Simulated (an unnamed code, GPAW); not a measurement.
# Cutoff, mesh and smearing for Al2SeTe bilayer, AB

Wanted: a convergence study on the slab Al2SeTe bilayer, AB. Where a layer proves gapped, the work function hangs on where the smearing puts the Fermi level, and the band edges take its place.

Main program and level: GPAW 26.7.0 and the unnamed code; unnamed-code plane waves; layer without images along its normal, relaxation of atoms and in-plane cell, with D3(BJ) dispersion, in the first sound run; inputs show where later runs differ.

## (1) Set-up

The cell holds 8 atoms: 2 Te, 4 Al and 2 Se. Its edges and angles: a = 3.947 Å, b = 3.947 Å, c = 28.371 Å, α = 90.0°, β = 90.0°, γ = 120.0°. Regions: layer 1: Al2SeTe, 4 atoms (1 Te, 2 Al and 1 Se); layer 2: Al2SeTe, 4 atoms (1 Te, 2 Al and 1 Se). Vacuum lies along c.

## (2) Relaxing the atoms

Forces are removed first; all later runs use this geometry.

Input file input.yaml:

```yaml
crystal:
  lattice:
    - [3.9468, 0.0, 0.0]
    - [-1.9734, 3.4180290637, 0.0]
    - [0.0, 0.0, 28.3710329588]
  atoms:
    - { symbol: Te, position: [0.3333333333, 0.6666666667, 0.2819777486] }
    - { symbol: Al, position: [0.0, 0.0, 0.3275543229] }
    - { symbol: Al, position: [0.0, 0.0, 0.4128525918] }
    - { symbol: Se, position: [0.3333333333, 0.6666666667, 0.4436044502] }
    - { symbol: Te, position: [0.6666666667, 0.3333333333, 0.5563955498] }
    - { symbol: Al, position: [0.3333333333, 0.6666666667, 0.601972124] }
    - { symbol: Al, position: [0.3333333333, 0.6666666667, 0.687270393] }
    - { symbol: Se, position: [0.6666666667, 0.3333333333, 0.7180222514] }
  periodic: [true, true, false]
kpoints:
  mp_grid: { grid: [9, 9, 1] }
hamiltonian:
  xc: pbe
  dispersion: d3bj
scf:
  occupations: { method: fermi_dirac, width: 0.05 }
relax:
  f_tol: 0.01
  max_steps: 90
  cell: {}
```

Run with:

```
$ dft run input.yaml --threads 4 --pin off --max-ram 8192MiB --backend cpu --events-out ev --progress --plain --runs-dir out
```

Numbers of over 12 decimals in the logs are rounded to 6 here.

Output:

```text
Warning: crystal.periodic: the lattice vector that does not repeat stood 0.000° off the slab's normal, 28.371 Å along it as the deck builds it. The run solves the slab on a vector along the normal, 48.542 Å long, with every atom where it was (on the deck's vector they left 16.00 Å outside them, and the widest stretch free of ions among them is 3.20 Å). A fractional position that the run reports is one of the run's ce [...]
crystal.periodic: the lattice vector that does not repeat stood 0.000° off the slab's normal, 28.371 Å along it as the deck builds it. The run solves the slab on a vector along the normal, 48.542 Å long, with every atom where it was (on the deck's vector they left 16.00 Å outside them, and the widest stretch free of ions among them is 3.20 Å). A fractional position that the run reports is one of the run's cell, which [...]
Engine: dft, aarch64-unknown-linux-gnu
Pseudopotentials: kind: paw
Pseudopotential: Te, paw, valence charge 16, recommended cutoff 420 eV (normal), Te.paw
Pseudopotential: Al, paw, valence charge 3, recommended cutoff 420 eV (normal), Al.paw
Pseudopotential: Se, paw, valence charge 16, recommended cutoff 420 eV (normal), Se.paw
Functional definition: PBE
  parameter kappa = 0.804
  parameter beta = 0.066725
  exchange = pbe_x(kappa = kappa, mu = beta*pi^2/3)
  correlation = pbe_c(beta = beta)
Crystal: 8 atoms, lattice volume = 654.846 Å³
Basis set: ecut = 420 eV, 12943 PW (Γ), exchange–correlation on 54×54×720 points (8 copies of the dense FFT grid, shifted against one another)
Bands: 46, of which v1, the nominal top of the filled ones, is band 38 counted from 1 (37 counted from 0)
Symmetry: 6 space group operations
Space group: P3m1 (ITA 156), of the structure as read, at distance tolerance 8.7e-5 Å
k-points: 12 of 81 (time reversal used)
Non-local potential: Te, projectors of the file, l = 0: 2, l = 1: 2, l = 2: 2, l = 3: 2
Non-local potential: Al, projectors of the file, l = 0: 2, l = 1: 2, l = 2: 1
Non-local potential: Se, projectors of the file, l = 0: 2, l = 1: 2, l = 2: 3, l = 3: 1
PAW form: soft (Blöchl's): semilocal exchange-correlation on the pseudo side does not see the compensation charge
PAW one-centre angular grid: Te, 590 points (default); XC on 64 Gauss nodes
PAW one-centre angular grid: Al, 110 points (default); XC on 64 Gauss nodes
PAW one-centre angular grid: Se, 590 points (default); XC on 64 Gauss nodes
Initial density: superposition of atomic densities (neutral atoms: chi_scale 0, normalization atom), corrected by the library's trained network
Initial wavefunctions: pseudopotential atomic-orbital guess
Functional: x = pbe(κ = 0.804, μ = 0.219515), c = pbe(β = 0.066725)
SCF iter   1: F=—  HF=-27053.865343 eV  |F-HF|=—  |Δ(HF+E_count)|=         —  Δρ=1.24e-3  dr2=1.79e-1  ethr=1.77e-3  ⟨swp⟩=14.8  Hψ=3364  notcnv=0  defer=2
preconditioner: auto → Resta (q_TF=auto, 1.905 Å⁻¹)  ε∞=2.1  [insulator: Δε(μ)=0.842 eV  Ē_g=8.428 eV  σ=0.050 eV  W_gap=1.00  n_scr=70 (ndim 8)  ℏωp=8.7 eV  f_vac=0.664  D(μ)=0.00/eV (n_scr^D=0)  ε∞_Penn≈2.1  vacuum switching on, ρ_ref=5.2e-3 e/Å³]
SCF iter   2: F=—  HF=-27053.860608 eV  |F-HF|=—  |Δ(HF+E_count)|=   4.73e-3  Δρ=1.38e-3  dr2=1.83e-1  ethr=2.35e-4  ⟨swp⟩=4.8  Hψ=1113  notcnv=0  defer=23
SCF iter   3: F=—  HF=-27053.840034 eV  |F-HF|=—  |Δ(HF+E_count)|=   2.06e-2  Δρ=4.93e-4  dr2=2.54e-3  ethr=2.35e-4  ⟨swp⟩=5.0  Hψ=1144  notcnv=0  defer=20
SCF iter   4: F=—  HF=-27053.840292 eV  |F-HF|=—  |Δ(HF+E_count)|=   2.58e-4  Δρ=2.14e-4  dr2=9.30e-4  ethr=3.35e-6  ⟨swp⟩=3.6  Hψ=1107  notcnv=0  defer=19
SCF iter   5: F=—  HF=-27053.840471 eV  |F-HF|=—  |Δ(HF+E_count)|=   1.79e-4  Δρ=1.00e-4  dr2=2.83e-4  ethr=1.22e-6  ⟨swp⟩=2.7  Hψ=729  notcnv=0  defer=19
SCF iter   6: F=—  HF=-27053.840497 eV  |F-HF|=—  |Δ(HF+E_count)|=   2.56e-5  Δρ=4.20e-5  dr2=3.23e-5  ethr=3.72e-7  ⟨swp⟩=2.8  Hψ=743  notcnv=0  defer=19
SCF iter   7: F=—  HF=-27053.840415 eV  |F-HF|=—  |Δ(HF+E_count)|=   8.13e-5  Δρ=1.77e-5  dr2=3.12e-6  ethr=4.25e-8  ⟨swp⟩=3.2  Hψ=896  notcnv=0  defer=20
SCF iter   8: F=—  HF=-27053.840419 eV  |F-HF|=—  |Δ(HF+E_count)|=   3.90e-6  Δρ=6.45e-6  dr2=8.52e-7  ethr=4.10e-9  ⟨swp⟩=2.9  Hψ=954  notcnv=0  defer=20
SCF iter   9: F=-27053.840420 eV  HF=-27053.840419 eV  |F-HF|=1.95e-8  |Δ(HF+E_count)|=   3.88e-7  Δρ=1.99e-6  dr2=5.00e-8  ethr=1.32e-10  ⟨swp⟩=5.3  Hψ=2632  notcnv=0
SCF 1 converged in 9 iterations: F = -27053.840420 eV  dr2 = 5.00e-8
  greatest PAW one-centre occupation: 1.000 electrons in one spin orbital (limit 2), on the Se atom at site 3 (counted from 0), in its partial waves of l = 2
relax step   1: F+E_penalty+E_count = -27053.84041951 eV  Δ(F+E_penalty+E_count) = +0.000e0 eV  max|allowed force component| = 1.124e0 eV/Å  Δτ_max = 0.0000 Å  P = +2.803 N/m  Ω = 654.846 Å³  fix = [c, alpha, beta]  reactions: c +0.000 N/m  (9 SCF iters, dr2 threshold 1.00e-7 eV, accepted)
Crystal: 8 atoms, lattice volume = 651.286 Å³
Basis set: ecut = 420 eV, 12895 PW (Γ), exchange–correlation on 54×54×720 points (8 copies of the dense FFT grid, shifted against one another)
Initial density: handed on by an earlier stage of this run
Initial wavefunctions: those handed on with the density
iter 1 solved again at ethr=2.27e-4 eV; its pass at ethr=3.10e-3 eV (dr2=1.73e-1 eV) is discarded
SCF iter   1: F=—  HF=-27054.206155 eV  |F-HF|=—  |Δ(HF+E_count)|=         —  Δρ=3.71e-3  dr2=1.76e-1  ethr=2.27e-4  ⟨swp⟩=2.8  Hψ=3393  notcnv=0
preconditioner: auto → Resta (q_TF=auto, 1.907 Å⁻¹)  ε∞=2.1  [insulator: Δε(μ)=1.069 eV  Ē_g=8.313 eV  σ=0.050 eV  W_gap=1.00  n_scr=70 (ndim 8)  ℏωp=8.7 eV  f_vac=0.657  D(μ)=0.00/eV (n_scr^D=0)  ε∞_Penn≈2.1  vacuum switching on, ρ_ref=5.0e-3 e/Å³]
SCF iter   2: F=—  HF=-27054.176851 eV  |F-HF|=—  |Δ(HF+E_count)|=   2.93e-2  Δρ=1.83e-3  dr2=3.36e-2  ethr=2.27e-4  ⟨swp⟩=5.7  Hψ=1136  notcnv=0  defer=4
SCF iter   3: F=—  HF=-27054.173268 eV  |F-HF|=—  |Δ(HF+E_count)|=   3.58e-3  Δρ=9.42e-4  dr2=1.54e-2  ethr=4.42e-5  ⟨swp⟩=3.7  Hψ=1031  notcnv=0  defer=24
SCF iter   4: F=—  HF=-27054.173041 eV  |F-HF|=—  |Δ(HF+E_count)|=   2.27e-4  Δρ=4.77e-4  dr2=1.01e-2  ethr=2.03e-5  ⟨swp⟩=2.9  Hψ=905  notcnv=0  defer=24
SCF iter   5: F=—  HF=-27054.172136 eV  |F-HF|=—  |Δ(HF+E_count)|=   9.05e-4  Δρ=1.68e-4  dr2=2.59e-4  ethr=1.33e-5  ⟨swp⟩=2.2  Hψ=767  notcnv=0  defer=24
SCF iter   6: F=—  HF=-27054.172182 eV  |F-HF|=—  |Δ(HF+E_count)|=   4.64e-5  Δρ=6.65e-5  dr2=2.70e-4  ethr=3.41e-7  ⟨swp⟩=3.1  Hψ=976  notcnv=0  defer=24
[...]
SCF iter   2: F=—  HF=-27054.234690 eV  |F-HF|=—  |Δ(HF+E_count)|=   4.59e-3  Δρ=2.54e-3  dr2=5.59e-2  ethr=1.97e-4  ⟨swp⟩=4.9  Hψ=1010  notcnv=0  defer=5
SCF iter   3: F=—  HF=-27054.236115 eV  |F-HF|=—  |Δ(HF+E_count)|=   1.42e-3  Δρ=1.53e-3  dr2=5.09e-2  ethr=7.35e-5  ⟨swp⟩=4.0  Hψ=1067  notcnv=0  defer=31
SCF iter   4: F=—  HF=-27054.231996 eV  |F-HF|=—  |Δ(HF+E_count)|=   4.12e-3  Δρ=2.40e-4  dr2=2.61e-3  ethr=6.69e-5  ⟨swp⟩=3.2  Hψ=825  notcnv=0  defer=33
SCF iter   5: F=—  HF=-27054.231660 eV  |F-HF|=—  |Δ(HF+E_count)|=   3.36e-4  Δρ=1.22e-4  dr2=2.13e-4  ethr=3.43e-6  ⟨swp⟩=2.8  Hψ=870  notcnv=0  defer=31
SCF iter   6: F=—  HF=-27054.231685 eV  |F-HF|=—  |Δ(HF+E_count)|=   2.54e-5  Δρ=6.47e-5  dr2=8.21e-5  ethr=2.81e-7  ⟨swp⟩=2.9  Hψ=811  notcnv=0  defer=31
SCF iter   7: F=—  HF=-27054.231686 eV  |F-HF|=—  |Δ(HF+E_count)|=   2.29e-7  Δρ=2.38e-5  dr2=4.05e-6  ethr=1.08e-7  ⟨swp⟩=2.7  Hψ=722  notcnv=0  defer=31
SCF iter   8: F=-27054.231688 eV  HF=-27054.231688 eV  |F-HF|=1.67e-7  |Δ(HF+E_count)|=   2.43e-6  Δρ=7.33e-6  dr2=7.34e-7  ethr=1.05e-9  ⟨swp⟩=6.8  Hψ=2398  notcnv=0
SCF 3 converged in 8 iterations: F = -27054.231688 eV  dr2 = 7.34e-7
relax step   3: F+E_penalty+E_count = -27054.23168822 eV  Δ(F+E_penalty+E_count) = -5.953e-2 eV  max|allowed force component| = 1.952e-1 eV/Å  Δτ_max = 0.1912 Å  P = -0.973 N/m  Ω = 648.922 Å³  energy of the carried Pulay correction = +3.234e-4 eV  fix = [c, alpha, beta]  reactions: c -0.000 N/m  (8 SCF iters, dr2 threshold 8.00e-7 eV, accepted)
[...]
relax step   4: F+E_penalty+E_count = -27054.24496524 eV  Δ(F+E_penalty+E_count) = -1.328e-2 eV  max|allowed force component| = 5.542e-2 eV/Å  Δτ_max = 0.0791 Å  P = -0.534 N/m  Ω = 644.301 Å³  energy of the carried Pulay correction = +5.778e-4 eV  fix = [c, alpha, beta]  reactions: c -0.000 N/m  (7 SCF iters, dr2 threshold 8.00e-7 eV, accepted)
[...]
relax step   5: F+E_penalty+E_count = -27054.24790386 eV  Δ(F+E_penalty+E_count) = -2.939e-3 eV  max|allowed force component| = 2.014e-2 eV/Å  Δτ_max = 0.0497 Å  P = -0.105 N/m  Ω = 640.487 Å³  energy of the carried Pulay correction = +7.891e-4 eV  fix = [c, alpha, beta]  reactions: c -0.000 N/m  (8 SCF iters, dr2 threshold 1.92e-7 eV, accepted)
[...]
relax step   6: F+E_penalty+E_count = -27054.24801874 eV  Δ(F+E_penalty+E_count) = -1.149e-4 eV  max|allowed force component| = 9.982e-3 eV/Å  Δτ_max = 0.0057 Å  P = -0.022 N/m  Ω = 639.982 Å³  energy of the carried Pulay correction = +8.172e-4 eV  fix = [c, alpha, beta]  reactions: c -0.000 N/m  (7 SCF iters, dr2 threshold 2.53e-8 eV, accepted)
Initial wavefunctions: pseudopotential atomic-orbital guess (no wavefunctions were taken with the density)
iter 1 solved again at ethr=9.61e-7 eV; its pass at ethr=3.10e-3 eV (dr2=7.31e-4 eV) is discarded
SCF iter   1: F=—  HF=-27054.247300 eV  |F-HF|=—  |Δ(HF+E_count)|=         —  Δρ=9.11e-6  dr2=9.45e-8  ethr=9.61e-7  ⟨swp⟩=5.2  Hψ=5317  notcnv=0
eigensolver tolerance schedule: the retry pair's looser diagonalisation over-reported the residual by 7727.72 of it (diagonalisation noise at an unbounded share of the residual, at the tolerance the schedule requests for it); recorded, not acted on — ethr = c·dr2/N_el stays at c = 1.0e-1
preconditioner: auto → Resta (q_TF=auto, 1.913 Å⁻¹)  ε∞=2.1  [insulator: Δε(μ)=1.379 eV  Ē_g=8.274 eV  σ=0.050 eV  W_gap=1.00  n_scr=70 (ndim 8)  ℏωp=8.8 eV  f_vac=0.645  D(μ)=0.00/eV (n_scr^D=0)  ε∞_Penn≈2.1  vacuum switching on, ρ_ref=5.0e-3 e/Å³]
SCF iter   2: F=—  HF=-27054.247292 eV  |F-HF|=—  |Δ(HF+E_count)|=   8.12e-6  Δρ=4.46e-6  dr2=4.28e-8  ethr=1.24e-10  ⟨swp⟩=5.4  Hψ=1816  notcnv=0
SCF iter   3: F=—  HF=-27054.247292 eV  |F-HF|=—  |Δ(HF+E_count)|=   1.63e-7  Δρ=1.73e-6  dr2=3.87e-8  ethr=5.63e-11  ⟨swp⟩=3.7  Hψ=1288  notcnv=0
SCF iter   4: F=—  HF=-27054.247292 eV  |F-HF|=—  |Δ(HF+E_count)|=   1.63e-8  Δρ=6.89e-7  dr2=7.50e-9  ethr=5.09e-11  ⟨swp⟩=2.1  Hψ=666  notcnv=0
SCF iter   5: F=—  HF=-27054.247292 eV  |F-HF|=—  |Δ(HF+E_count)|=   2.36e-9  Δρ=3.55e-7  dr2=7.05e-10  ethr=9.86e-12  ⟨swp⟩=2.8  Hψ=746  notcnv=0
SCF iter   6: F=—  HF=-27054.247292 eV  |F-HF|=—  |Δ(HF+E_count)|=  8.73e-10  Δρ=1.18e-7  dr2=4.58e-11  ethr=1.00e-12  ⟨swp⟩=3.2  Hψ=1082  notcnv=0
SCF iter   7: F=-27054.247292 eV  HF=-27054.247292 eV  |F-HF|=3.71e-10  |Δ(HF+E_count)|=  2.91e-11  Δρ=3.31e-8  dr2=1.36e-11  ethr=1.00e-12  ⟨swp⟩=9.0  Hψ=3035  notcnv=0
SCF 7 converged in 7 iterations: F = -27054.247292 eV  dr2 = 1.36e-11
relax step   7: F+E_penalty+E_count = -27054.24729229 eV  Δ(F+E_penalty+E_count) = +7.264e-4 eV  max|allowed force component| = 9.964e-3 eV/Å  Δτ_max = 0.0000 Å  P = -0.030 N/m  Ω = 639.982 Å³  fix = [c, alpha, beta]  reactions: c -0.000 N/m  stress off target by 2.99e-2 N/m on what of the cell is left free  SCF on the basis re-selected at this cell (its energy is not comparable with the rows above)  (7 SCF iters)
basis re-selected at this cell: Δ(F+E_penalty+E_count) = +7.264e-4 eV, ΔP = -0.008 N/m vs the last step (what re-selecting the basis moved, of the pressure what is left beyond the Pulay correction that the steps carried, after the strain that the cell walked since its last selection, with what the two solves' SCF thresholds leave and, on support functions, any second-order correction that the steps lacked; it is no m [...]
SCF converged after 7 iterations
Free energy (F): -27054.247292 eV
Harris-Foulkes:  -27054.247292 eV  (|F-HF|=3.71e-10)
Internal energy: -27054.247292 eV  (E = F + TS)
E sigma→0 (E₀):  -27054.247292 eV
Entropy (-TS):   -0.000000 eV (-0.000 meV/atom)
Fermi energy:    -4.533128 eV
--- Per-component energies (eV) ---
  E_band       = -2241.255187
  E_kinetic    = 686.853733
  E_local      = -270546.725944  (includes V_loc(G=0)·N_el)
  E_nonlocal   = -1769.387075
  E_hartree    = 135121.589507
  E_xc         = -613.937933
  E_vxc        = -517.680019  (∫ρ·V_xc dr)
  E_paw        = -15017.268045  (= ΣΔE_a)
  E_vpaw       = -337.494086  (= ΣTr[D̂ρ^β])
  E_aug_tail   = -0.001580  (compensation charges beyond the density's cutoff)
  E_ewald      = 125086.722891
  E_disp       = -2.092846  (pairwise vdW)
  E_smearing   = -0.000000  (= −TS)
  E_closure    = -0.000000  (closes the sum)
  Σ components = -27054.247292   (vs F -27054.247292, Δ=0.00e0)
--- Forces (eV/Å), atoms counted from 1 ---
  atom   1  Te     0.00000000     0.00000000     0.00129113
  atom   2  Al     0.00000000     0.00000000     0.00529422
  atom   3  Al     0.00000000     0.00000000    -0.00846679
  atom   4  Se     0.00000000     0.00000000     0.00076471
  atom   5  Te    -0.00000000     0.00000000     0.00771241
  atom   6  Al     0.00000000     0.00000000     0.00037706
  atom   7  Al     0.00000000     0.00000000    -0.00996394
  atom   8  Se     0.00000000     0.00000000     0.00299092
  max |Σ_I F_I| component: 2.90e-7 eV/Å
--- 2D stress c σ (N/m, compression-positive) ---
       -0.029945       0.000000      -0.000000
        0.000000      -0.029945       0.000000
       -0.000000       0.000000      -0.000000
  P = ½ c Tr σ = -0.0299 N/m
--- Relaxed structure (6 steps of the walk, 6 accepted, 1 SCFs on fresh bases) ---
  F+E_penalty+E_count = -27054.24729229 eV   max|allowed force component| = 9.964e-3 eV/Å   (the final SCF, on the basis selected at the relaxed cell)
  cell:  # Å, volume = 639.9819 Å³
    - [3.901750, 0, 0]
    - [-1.950875, 3.379014, 0]
    - [0, 0, 48.542066]
  atoms:
    - { symbol: Te, position: [0.333333, 0.666667, 0.155639] }
    - { symbol: Al, position: [2.495062295762378e-17, 1.8503717076008884e-17, 0.183797] }
    - { symbol: Al, position: [2.932063727664462e-17, 1.8503717076008884e-17, 0.236422] }
    - { symbol: Se, position: [0.333333, 0.666667, 0.258930] }
    - { symbol: Te, position: [0.666667, 0.333333, 0.327029] }
    - { symbol: Al, position: [0.333333, 0.666667, 0.355183] }
    - { symbol: Al, position: [0.333333, 0.666667, 0.407824] }
    - { symbol: Se, position: [0.666667, 0.333333, 0.430358] }
```

Wall time 63 s (4 threads of Arm Neoverse V1, shared host); peak memory 1.2 GiB; 4 min of CPU time.

Relaxation path:

```tsv
step	energy less that of the first step (eV)	largest force component (eV/Å)	volume (Å³)
1	0.0000	1.1236	654.85
2	-0.3317	0.3590	651.29
3	-0.3913	0.1952	648.92
4	-0.4045	0.0554	644.30
5	-0.4075	0.0201	640.49
6	-0.4076	0.0100	639.98
7*	-0.4069	0.0100	639.98
```

Relaxation steps marked * repeat the geometry before them on a plane-wave basis chosen anew for their cell, so energy and pressure can jump there.

Forces are held to the 6 operations that the run works with; a distortion that breaks them can't arise in this run.

```tsv
cell as run	before	after	change
a (Å)	3.947	3.902	-1.1 %
b (Å)	3.947	3.902	-1.1 %
```

The atoms that moved most (Å, along periodic axes as changes of fractional coordinates times the final cell, across vacuum about the mean position):

```tsv
atom	dx	dy	dz	length
Se8	0.000	0.000	0.519	0.519
Te1	0.000	0.000	-0.445	0.445
Al2	0.000	0.000	-0.371	0.371
Al7	0.000	0.000	0.298	0.298
Al3	0.000	0.000	-0.237	0.237
Al6	0.000	0.000	0.163	0.163
Te5	0.000	0.000	0.089	0.089
Se4	0.000	0.000	-0.016	0.016
```

Numbers from this step:

| Property | Result |
| --- | --- |
| free energy | -27054.2473 eV |
| gap by band count | 1.379 eV |
| symmetry operations | 6 |

The relaxation lowered the energy of the cell by 0.407 eV.

(Continued in part 2 of 3.)

[Logs are printed without paths, hosts, clocks, repeated set-up lines and the standing remarks that a program may print on its own settings, such as how far it seeks lower states.]

[Hosts, paths, dates, database ids (printed as entryN), source tags and the programs' standing remarks are cut or masked in the printed files.]
